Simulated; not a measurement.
**How many bands does the GW gap of Cs3SrPb2Br9 (perovskite [001] superlattice) (P4/mmm) need?**

How do accuracy and time trade against each other in G0W0 on Cs3SrPb2Br9 (perovskite [001] superlattice) (P4/mmm)?

Main program and level: unnamed code; G0W0 on PBEsol, plane waves, PAW; PAW set soft_1.

The structure was built from a prototype and need not be the compound's stable phase.

### 1. Starting point

Symmetry: P4/mmm, No. 123, tetragonal system. Conventional cell: a = 5.887 Å, b = 5.887 Å, c = 17.645 Å, α = 90.00°, β = 90.00°, γ = 90.00°. Nearest to Cs lie 12 Br at 4.15 to 4.18 Å. Nearest to Br lie 1 Pb at 2.94 Å and 1 Sr at 2.95 Å and 4 Cs at 4.16 Å. Nearest to Pb lie 6 Br at 2.93 to 2.94 Å. Br has 2 Pb at 2.94 Å and 4 Cs at 4.15 to 4.16 Å nearest. Nearest to Cs lie 12 Br at 4.16 Å. Br has 2 Pb at 2.93 Å and 4 Cs at 4.16 Å nearest. It derives from CsPbBr3. Farther neighbours and most contacts between anions are not listed.

The structure was relaxed with PBEsol. The runs that relaxed it are not among those shown. Spin-orbit coupling is left out unless a step names it.

### 2. 275 empty bands, screening to 34 eV

G0W0 replaces the xc potential by the self-energy, built once from these orbitals. Only a window of levels is corrected, while the sums run over the empty bands that the input names. This step takes PAW set soft_1 files.

input.yaml reads:

```yaml
crystal:
  lattice:
    - [5.886725698, 0.0, 0.0]
    - [0.0, 5.886725698, 0.0]
    - [0.0, 0.0, 17.6447967745]
  atoms:
    - { symbol: Cs, position: [0.0, 0.0, 0.0841798221] }
    - { symbol: Br, position: [0.5, 0.5, 0.0832988013] }
    - { symbol: Pb, position: [0.5, 0.5, 0.2499212715] }
    - { symbol: Br, position: [0.5, 0.0, 0.2497787666] }
    - { symbol: Br, position: [0.0, 0.5, 0.2497787666] }
    - { symbol: Cs, position: [0.0, 0.0, 0.4160992945] }
    - { symbol: Br, position: [0.5, 0.5, 0.4160992945] }
    - { symbol: Pb, position: [0.5, 0.5, 0.5822773175] }
    - { symbol: Br, position: [0.5, 0.0, 0.5824198224] }
    - { symbol: Br, position: [0.0, 0.5, 0.5824198224] }
    - { symbol: Cs, position: [0.0, 0.0, 0.7480187669] }
    - { symbol: Br, position: [0.5, 0.5, 0.7488997876] }
    - { symbol: Sr, position: [0.5, 0.5, 0.9160992945] }
    - { symbol: Br, position: [0.5, 0.0, 0.9160992945] }
    - { symbol: Br, position: [0.0, 0.5, 0.9160992945] }
kpoints:
  mp_grid: { grid: [2, 2, 2] }
hamiltonian:
  xc: pbesol
  pseudopotentials: { kind: paw, paw: { folder: soft_1 }, xc_functional: pbe }
scf:
  occupations: { method: fixed }
gw:
  n_empty_bands: 275
  ecut_chi: 34
  qp_bands: [v4, c4]
  qp_kpoints: band_edges
  screening: { model: contour_deformation }
```

Command:

```
$ dft run input.yaml --threads 8 --pin off --max-ram 17510MiB --backend cpu --events-out ev --progress --plain --runs-dir out
```

Numbers of over 12 decimals in the logs are rounded to 6 here.

Output:

```text
Engine: dft, aarch64-unknown-linux-gnu
Pseudopotentials: kind: paw
Pseudopotential: Cs, paw, valence charge 9, recommended cutoff 420 eV (normal), soft_1/Cs.paw
Pseudopotential: Br, paw, valence charge 7, recommended cutoff 420 eV (normal), soft_1/Br.paw
Pseudopotential: Pb, paw, valence charge 14, recommended cutoff 420 eV (normal), soft_1/Pb.paw
Pseudopotential: Sr, paw, valence charge 10, recommended cutoff 420 eV (normal), soft_1/Sr.paw
Functional definition: PBEsol
  exchange = pbesol_x
  correlation = pbesol_c
Crystal: 15 atoms, lattice volume = 611.455 Å³
Basis set: ecut = 420 eV, 11887 PW (Γ)
Bands: 79, of which v1, the nominal top of the filled ones, is band 64 counted from 1 (63 counted from 0)
Symmetry: 16 space group operations
Space group: P4/mmm (ITA 123), of the structure as read, at distance tolerance 8.5e-5 Å
k-points: 6 of 8
Non-local potential: Cs, projectors of the file, l = 0: 3, l = 1: 2, l = 2: 2, l = 3: 2
Non-local potential: Br, projectors of the file, l = 0: 2, l = 1: 2, l = 2: 2
Non-local potential: Pb, projectors of the file, l = 0: 2, l = 1: 2, l = 2: 2, l = 3: 1
Non-local potential: Sr, projectors of the file, l = 0: 3, l = 1: 2, l = 2: 2
PAW form: soft (Blöchl's): semilocal exchange-correlation on the pseudo side does not see the compensation charge
PAW frozen core: Cs, regenerated for the run's functional, and the local potential with it (the file was generated under x = pbe(κ = 0.804, μ = 0.219515), c = pbe(β = 0.066725))
PAW frozen core: Br, regenerated for the run's functional, and the local potential with it (the file was generated under x = pbe(κ = 0.804, μ = 0.219515), c = pbe(β = 0.066725))
PAW frozen core: Pb, regenerated for the run's functional, and the local potential with it (the file was generated under x = pbe(κ = 0.804, μ = 0.219515), c = pbe(β = 0.066725))
PAW frozen core: Sr, regenerated for the run's functional, and the local potential with it (the file was generated under x = pbe(κ = 0.804, μ = 0.219515), c = pbe(β = 0.066725))
PAW one-centre angular grid: Cs, 194 points (default); XC on 64 Gauss nodes
PAW one-centre angular grid: Br, 110 points (default); XC on 64 Gauss nodes
PAW one-centre angular grid: Pb, 590 points (default); XC on 64 Gauss nodes
PAW one-centre angular grid: Sr, 110 points (default); XC on 64 Gauss nodes
Initial density: superposition of atomic densities (chi_scale 0.1, normalization cell, long waves 47 % of neutral atoms (reshape's long-wave potential 1.47 eV rms, cloud 3.90 Å wide))
Initial wavefunctions: pseudopotential atomic-orbital guess
Functional: x = pbesol(κ = 0.804, μ = 0.123457), c = pbesol(β = 0.046)
SCF iter   1: F=—  HF=-68420.799866 eV  |F-HF|=—  |Δ(HF+E_count)|=         —  Δρ=2.65e-2  dr2=2.02e1  ethr=3.10e-3  ⟨swp⟩=8.3  Hψ=2236  notcnv=0  defer=72
preconditioner: auto → Resta (q_TF=auto, 2.102 Å⁻¹)  ε∞=3.9  [insulator: Δε(μ)=0.109 eV  Ē_g=7.633 eV  n_scr=90 (ndim 8)  ℏωp=13.1 eV  f_vac=0.007  ε∞_Penn≈3.9]
SCF iter   2: F=—  HF=-68415.860579 eV  |F-HF|=—  |Δ(HF+E_count)|=    4.94e0  Δρ=1.16e-2  dr2=3.78e0  ethr=3.10e-3  ⟨swp⟩=5.0  Hψ=1063  notcnv=0  defer=69
SCF iter   3: F=—  HF=-68414.447119 eV  |F-HF|=—  |Δ(HF+E_count)|=    1.41e0  Δρ=4.04e-3  dr2=3.99e-1  ethr=2.95e-3  ⟨swp⟩=3.8  Hψ=972  notcnv=0  defer=70
SCF iter   4: F=—  HF=-68414.294241 eV  |F-HF|=—  |Δ(HF+E_count)|=   1.53e-1  Δρ=1.39e-3  dr2=2.29e-2  ethr=3.11e-4  ⟨swp⟩=3.7  Hψ=804  notcnv=0  defer=78
SCF iter   5: F=—  HF=-68414.294931 eV  |F-HF|=—  |Δ(HF+E_count)|=   6.90e-4  Δρ=3.86e-4  dr2=1.96e-3  ethr=1.79e-5  ⟨swp⟩=3.8  Hψ=692  notcnv=0  defer=78
SCF iter   6: F=—  HF=-68414.295589 eV  |F-HF|=—  |Δ(HF+E_count)|=   6.58e-4  Δρ=1.07e-4  dr2=1.32e-4  ethr=1.53e-6  ⟨swp⟩=2.2  Hψ=727  notcnv=0  defer=78
SCF iter   7: F=—  HF=-68414.295636 eV  |F-HF|=—  |Δ(HF+E_count)|=   4.74e-5  Δρ=2.80e-5  dr2=8.84e-6  ethr=1.03e-7  ⟨swp⟩=2.0  Hψ=777  notcnv=0  defer=78
SCF iter   8: F=—  HF=-68414.295641 eV  |F-HF|=—  |Δ(HF+E_count)|=   4.97e-6  Δρ=9.39e-6  dr2=1.23e-6  ethr=6.90e-9  ⟨swp⟩=2.0  Hψ=753  notcnv=0  defer=77
SCF iter   9: F=-68414.295642 eV  HF=-68414.295642 eV  |F-HF|=1.10e-7  |Δ(HF+E_count)|=   3.77e-7  Δρ=2.42e-6  dr2=8.41e-8  ethr=7.81e-11  ⟨swp⟩=21.5  Hψ=3761  notcnv=0
SCF 1 converged in 9 iterations: F = -68414.295642 eV  dr2 = 8.41e-8
  greatest PAW one-centre occupation: 0.986 electrons in one spin orbital (limit 2), on the Sr atom at site 12 (counted from 0), in its partial waves of l = 0
NSCF: frozen V_eff on 6 k-points
G₀W₀ screening: q 1/6
[... further progress lines ...]
SCF converged after 9 iterations
Free energy (F): -68414.295642 eV
Harris-Foulkes:  -68414.295642 eV  (|F-HF|=1.10e-7)
Internal energy: -68414.295642 eV  (E = F + TS)
E sigma→0 (E₀):  -68414.295642 eV
Fermi energy:    3.376130 eV
--- Per-component energies (eV) ---
  E_band       = -743.619748
  E_kinetic    = 2438.353666
  E_local      = -7034.140041  (includes V_loc(G=0)·N_el)
  E_nonlocal   = 1387.305964
  E_hartree    = 2469.930563
  E_xc         = -2876.238079
  E_vxc        = -1831.548897  (∫ρ·V_xc dr)
  E_paw        = -58469.895881  (= ΣΔE_a)
  E_vpaw       = -643.453101  (= ΣTr[D̂ρ^β])
  E_aug_tail   = -0.000051  (compensation charges beyond the density's cutoff)
  E_ewald      = -6331.133401
  E_core_change = 1.521618  (= ΣΔE_core)
  E_smearing   = -0.000000  (= −TS)
  E_closure    = 0.000000  (closes the sum)
  Σ components = -68414.295642   (vs F -68414.295642, Δ=0.00e0)
--- Band table (eV; the first three rows and the last of 6) ---
  k-point 0: bands = [... 60 lower, 1.6466, 1.7215, 1.7215, 1.9418, 6.3119, 6.6098, 7.0942, 7.3933, ... 11 higher]
  k-point 1: bands = [... 60 lower, 1.6836, 1.7175, 1.7175, 1.7346, 6.5527, 6.7663, 6.8833, 7.0943, ... 11 higher]
  k-point 2: bands = [... 60 lower, 1.8567, 1.8795, 2.3015, 2.6899, 5.6864, 5.9351, 6.1120, 7.6705, ... 11 higher]
  k-point 5: bands = [... 60 lower, 2.0305, 2.0372, 3.0212, 3.3085, 5.1418, 5.1418, 5.4327, 5.4327, ... 11 higher]
--- G₀W₀: contour deformation, 6 samples at zero and on the imaginary axis and 1 off it, 8 q-points, 275 empty bands' worth ---
  eigenvalues of the whole cell's RPA ε∞ on this k-mesh (on a slab, of 1 + 4πα/V) = 3.6340, 8.0641, 8.0641; static W/v taken at q = 0 is -0.188158
  gw.qp_kpoints: band_edges: 6 of 6 stored k-points solved, in 1 pass; an edge of the gap read off the rows below is read off those points alone
    ik  band        ε_KS         Σx   Σc(E_QP)       V_xc       Z   E_QP_lin       E_QP  E_QP is
     0    61      1.6466   -19.1356     3.1230   -15.4564  0.7435     1.0795     1.0905  root
     0    62      1.7215   -19.6735     3.1352   -15.8836  0.7530     1.0516     1.0669  root
     0    63      1.7215   -19.6735     3.1352   -15.8836  0.7530     1.0516     1.0669  root
     0    64      1.9418   -19.3916     2.5119   -16.6518  0.7571     1.7125     1.7139  root
     0    65      6.3119    -5.6511    -3.1644    -9.4661  0.7974     6.9753     6.9624  root
     0    66      6.6098    -7.7348    -3.0526   -11.6945  0.7869     7.5451     7.5169  root
     0    67      7.0942    -5.0184    -3.6846    -9.7194  0.7852     8.1513     8.1105  root
     0    68      7.3933    -4.7440    -3.3440    -8.7525  0.7954     8.0728     8.0578  root
     1    61      1.6836   -19.1599     2.9794   -15.6719  0.7472     1.1660     1.1751  root
     1    62      1.7175   -19.6777     3.1319   -15.8815  0.7537     1.0374     1.0532  root
     1    63      1.7175   -19.6777     3.1319   -15.8815  0.7537     1.0374     1.0532  root
     1    64      1.7346   -19.0747     2.7251   -16.0185  0.7497     1.4001     1.4035  root
     1    65      6.5527    -4.6802    -3.2675    -8.4972  0.7989     7.1114     7.1021  root
     1    66      6.7663    -5.3268    -3.1634    -9.1234  0.7986     7.4116     7.3995  root
     1    67      6.8833    -8.6610    -3.0610   -12.7094  0.7786     7.9074     7.8707  root
     1    68      7.0943    -5.0189    -3.6849    -9.7203  0.7852     8.1517     8.1107  root
     2    61      1.8567   -19.2700     3.1382   -15.5281  0.7455     1.2397     1.2530  root
     2    62      1.8795   -19.3182     3.1876   -15.5670  0.7430     1.3048     1.3160  root
     2    63      2.3015   -19.8339     2.6437   -16.9537  0.7517     2.0632     2.0650  root
     2    64      2.6899   -19.5320     2.2610   -17.1788  0.7623     2.5975     2.5978  root
     2    65      5.6864    -8.7239    -3.1844   -12.9640  0.7727     6.7864     6.7421  root
     2    66      5.9351    -8.9139    -3.2578   -13.2617  0.7678     7.0770     7.0251  root
     2    67      6.1120    -9.0840    -2.9002   -12.9903  0.7830     7.1534     7.1180  root
     2    68      7.6705    -5.9441    -3.7846   -10.8033  0.7748     8.7941     8.7451  root
[...]
5    61      2.0305   -19.5179     3.1993   -15.7428  0.7442     1.4431     1.4548  root
     5    62      2.0372   -19.5425     3.1997   -15.7673  0.7444     1.4501     1.4618  root
     5    63      3.0212   -19.6512     2.2875   -17.2910  0.7609     2.9484     2.9486  root
     5    64      3.3085   -19.4020     2.0111   -17.4251  0.7673     3.3427     3.3428  root
     5    65      5.1418    -7.9504    -3.1404   -12.0611  0.7791     6.1463     6.1121  root
     5    66      5.1418    -7.9504    -3.1404   -12.0611  0.7791     6.1463     6.1121  root
     5    67      5.4327    -8.3974    -3.1822   -12.5953  0.7734     6.4900     6.4483  root
     5    68      5.4327    -8.3974    -3.1822   -12.5953  0.7734     6.4900     6.4483  root
```

Run time: 1.8 min. Hardware: 8 threads of Arm Neoverse N1, shared host; peak memory 4.5 GiB.

In the SCF lines HF is the Harris–Foulkes energy and dr2 the Hartree energy of the density residual, in eV; the loop may stop once dr2 is under the threshold and the program's other checks hold. Hψ counts applications of the Hamiltonian.

This step gave:

```yaml
bands_summed: 339
rpa_eps_infinity_on_this_mesh_eigenvalues: 3.634, 8.064, 8.064
plane_waves_in_the_screening_matrix: 269
q_points_in_the_mesh: 8
g0w0_gap_on_the_mesh: 2.690 eV
k_of_the_valence_top: -0.5, -0.5, 0
k_of_the_conduction_bottom: -0.5, -0.5, -0.5
starting_gap_on_the_mesh: 1.766 eV
z_at_the_valence_top: 0.7687
z_at_the_conduction_bottom: 0.7791
least_direct_g0w0_gap_on_the_computed_points: 2.702 eV
```

The gap on the mesh goes from 1.77 eV to 2.69 eV, a correction of +0.92 eV. Between the two edge states, bare exchange in place of the xc potential would open the gap by 6.06 eV, and correlation takes back 5.13 eV.

### 3. 1068 empty bands, screening to 84 eV

Another rung: the empty bands reach about as high as the screening cutoff, so the two stay in balance.

input.yaml, as its differences from that of step 2:

```diff
@@ -29,4 +29,4 @@
 gw:
-  n_empty_bands: 275
-  ecut_chi: 34
+  n_empty_bands: 1068
+  ecut_chi: 84.0
   qp_bands: [v4, c4]
```

Output:

```text
[...]
Crystal: 15 atoms, lattice volume = 611.455 Å³
Basis set: ecut = 420 eV, 11887 PW (Γ)
Bands: 79, of which v1, the nominal top of the filled ones, is band 64 counted from 1 (63 counted from 0)
[... 1 set-up line left out ...]
[...]
k-points: 6 of 8
[...]
SCF iter   1: F=—  HF=-68420.799866 eV  |F-HF|=—  |Δ(HF+E_count)|=         —  Δρ=2.65e-2  dr2=2.02e1  ethr=3.10e-3  ⟨swp⟩=8.3  Hψ=2236  notcnv=0  defer=72
[...]
SCF iter   9: F=-68414.295642 eV  HF=-68414.295642 eV  |F-HF|=1.10e-7  |Δ(HF+E_count)|=   3.77e-7  Δρ=2.42e-6  dr2=8.41e-8  ethr=7.81e-11  ⟨swp⟩=21.5  Hψ=3761  notcnv=0
SCF 1 converged in 9 iterations: F = -68414.295642 eV  dr2 = 8.41e-8
[...]
NSCF: frozen V_eff on 6 k-points
G₀W₀ screening: q 1/6
[... further progress lines ...]
SCF converged after 9 iterations
Free energy (F): -68414.295642 eV
[...]
Internal energy: -68414.295642 eV  (E = F + TS)
E sigma→0 (E₀):  -68414.295642 eV
Fermi energy:    3.376130 eV
[...]
--- Band table (eV; the first three rows and the last of 6) ---
  k-point 0: bands = [... 60 lower, 1.6466, 1.7215, 1.7215, 1.9418, 6.3119, 6.6098, 7.0942, 7.3933, ... 11 higher]
  k-point 1: bands = [... 60 lower, 1.6836, 1.7175, 1.7175, 1.7346, 6.5527, 6.7663, 6.8833, 7.0943, ... 11 higher]
  k-point 2: bands = [... 60 lower, 1.8567, 1.8795, 2.3015, 2.6899, 5.6864, 5.9351, 6.1120, 7.6705, ... 11 higher]
  k-point 5: bands = [... 60 lower, 2.0305, 2.0372, 3.0212, 3.3085, 5.1418, 5.1418, 5.4327, 5.4327, ... 11 higher]
[...]
bands read: the sum over 1132 bands ends inside a degenerate multiplet in 2 slots, whose members it reads at an even weight; the widest, k=0: bands 1132 to 1133 (counted from 1) at 1/2 each
[...]
0    61      1.6466   -19.1356     2.7620   -15.4564  0.7352     0.6960     0.7294  root
     0    62      1.7215   -19.6735     2.7618   -15.8836  0.7448     0.6502     0.6935  root
     0    63      1.7215   -19.6735     2.7618   -15.8836  0.7448     0.6502     0.6935  root
     0    64      1.9418   -19.3916     2.0679   -16.6518  0.7483     1.2553     1.2699  root
     0    65      6.3119    -5.6511    -3.3786    -9.4661  0.7951     6.7535     6.7483  root
     0    66      6.6098    -7.7348    -3.3993   -11.6945  0.7825     7.1793     7.1702  root
     0    67      7.0942    -5.0184    -3.9799    -9.7194  0.7821     7.8326     7.8151  root
     0    68      7.3933    -4.7440    -3.5471    -8.7525  0.7934     7.8612     7.8547  root
[...]
5    65      5.1418    -7.9504    -3.4968   -12.0611  0.7752     5.7671     5.7557  root
     5    66      5.1418    -7.9504    -3.4968   -12.0611  0.7752     5.7671     5.7557  root
     5    67      5.4327    -8.3974    -3.5582   -12.5953  0.7690     6.0857     6.0722  root
     5    68      5.4327    -8.3974    -3.5582   -12.5953  0.7690     6.0857     6.0722  root
```

Run time: 16 min. Hardware: 8 threads; peak memory 14 GiB; 2 h of CPU time.

Numbers from this step:

- bands summed: 1132
- RPA ε∞ on this mesh (eigenvalues): 3.591, 7.810, 7.810
- plane waves in the screening matrix: 1079
- q-points in the mesh: 8
- G0W0 gap on the mesh: 2.896 eV
- k of the valence top: -0.5, -0.5, 0
- k of the conduction bottom: -0.5, -0.5, -0.5
- starting gap on the mesh: 1.766 eV
- Z at the valence top: 0.7602
- Z at the conduction bottom: 0.7752
- least direct G0W0 gap on the computed points: 2.905 eV

Against the run with 2×2×2 mesh, 275 empty bands, screening to 34 eV, PAW set soft_1 files, the gap moves by +0.21 eV.

### 4. Side by side

Times are wall times on 8 threads of Arm Neoverse N1, shared host, good to a factor of about two.

| mesh | files | frequency | bands summed | cutoff (eV) | start (eV) | G0W0 (eV) | time | host memory (GiB) |
| --- | --- | --- | --- | --- | --- | --- | --- | --- |
| 2×2×2 | PAW set soft_1 | contour deformation | 339 | 34 | 1.766 | 2.690 | 1.8 min | 4.5 |
| 2×2×2 | PAW set soft_1 | contour deformation | 1132 | 84 | 1.766 | 2.896 | 16 min | 14 |

How the two edges are built up, in eV (the quasiparticle level is the starting level plus Σx plus Σc less Vxc):

| run | edge | start | Σx | Σc | Vxc | Z | QP |
| --- | --- | --- | --- | --- | --- | --- | --- |
| 339 bands | valence top | 3.38 | -19.50 | 1.99 | -17.55 | 0.77 | 3.42 |
| 339 bands | conduction bottom | 5.14 | -7.95 | -3.14 | -12.06 | 0.78 | 6.11 |
| 1132 bands | valence top | 3.38 | -19.50 | 1.43 | -17.55 | 0.76 | 2.86 |
| 1132 bands | conduction bottom | 5.14 | -7.95 | -3.50 | -12.06 | 0.78 | 5.76 |

### 5. What came out

* 339 bands, 34 eV: 2.690 eV
* 1132 bands, 84 eV: 2.896 eV
* estimated limit in bands and cutoff: 2.98 eV
* mesh and start: 2×2×2, PBEsol

What this shows: A line in one over the bands through the two rungs gives 2.98 eV, +0.09 eV from the top rung; with two points alone it is an unchecked estimate. The rungs stand 0.29 eV (339 bands) and 0.09 eV (1132 bands) from it. From 339 to 1132 bands the gap moves by +0.21 eV while the time grows 8.8-fold. Σc changes by −0.56 eV at the valence top and −0.36 eV at the conduction bottom, so the levels themselves move more than the gap between them. The 2×2×2 mesh is coarse for this cell (its supercell is 12 Å along the shortest edge). The RPA ε∞ on it, from the PBEsol start, is 3.59 and 7.81; such meshes misread the long-range screening, most where the gap is narrow. Where an edge is built on 6p states of lead, bismuth or thallium, scalar-relativistic gaps usually stand too wide, by a few tenths to over one eV. The many-body steps are scalar-relativistic: spin-orbit coupling is not in them.

[Paths, hosts, dates, memory and timing lines, banners, echoed tables and standing remarks are left out of the program output.]

[Logs are printed without paths, hosts, clocks, repeated set-up lines and the standing remarks that a program may print on its own settings, such as how far it seeks lower states.]

[Runs of the session that timed out or met a known fault of the program may be left out.]

[Cells called generated may have been cut or substituted from an entry of the Crystallography Open Database or the Materials Project.]

[Hosts, paths, dates, database ids (printed as entryN), source tags and the programs' standing remarks are cut or masked in the printed files.]
